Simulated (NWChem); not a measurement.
```
                SMILES   formula  geometry optimised at
-  -------------------  --------  ---------------------
A         F/C=C\C=C/Cl   C4H4ClF          PBE0/def2-SVP
B                 FBOC    CH4BFO    PBE-D3(BJ)/def2-SVP
C                C#CCC      C4H6          PBE0/def2-SVP
D  N1[SiH2][Si@H](C1)N  CH8N2Si2    PBE-D3(BJ)/def2-SVP
```

Task: Rank by lowest singlet excitation energy, lowest first, as NWChem gives it at PBE/6-31G*, TDA. Flexible species stand in one conformer each, which need not be the lowest.

Result: D (4.55 eV), A (5.67 eV), C (6.75 eV), B (7.86 eV)
